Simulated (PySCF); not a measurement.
Gas-phase reaction: 2 Al(CH₃)₂NH₂ + 4 C₃H₄ (allene) = 2 Al + 4 C₄H₈ (trans-2-butene) + N₂

Energies from PySCF, thermal terms from the rigid-rotor harmonic-oscillator model, ideal gas at 1 bar. † marks an energy on the PBE0/def2-TZVP geometry and frequencies; other levels use their own. MP2 and CCSD(T) freeze the core. 6-31G* has spherical d functions here. Open shells (unrestricted): Al (multiplicity 2); the rest are closed-shell singlets. Spin-orbit splitting is ignored; it lowers the true energy and changes the entropy of Al. B3LYP is the form with VWN-RPA correlation. Al(CH₃)₂NH₂: computed as isolated molecules; such fragments, hydroxides, amides, oligomers or adducts are transient or little studied in the gas. MP2 isn't extrapolated to the basis-set limit. CCSD(T) isn't extrapolated to the basis-set limit.

```
level              ΔH°(298 K), kJ
-----------------  --------------
B3LYP/6-31G*                    ?
B3LYP/def2-TZVP†              168
CCSD(T)/def2-SVP†             -27
HF/6-31G*                    -142
M06-2X/def2-TZVP†               ?
MP2/def2-TZVPP†                 ?
PBE/def2-TZVP†                  ?
PBE0/def2-QZVP†               133
LDA/def2-TZVP†                188
```

Problem. What belongs in the gaps?

Solution. 
- B3LYP/6-31G*, ΔH°(298 K), kJ: 32
- M06-2X/def2-TZVP†, ΔH°(298 K), kJ: 177
- MP2/def2-TZVPP†, ΔH°(298 K), kJ: 110
- PBE/def2-TZVP†, ΔH°(298 K), kJ: 158
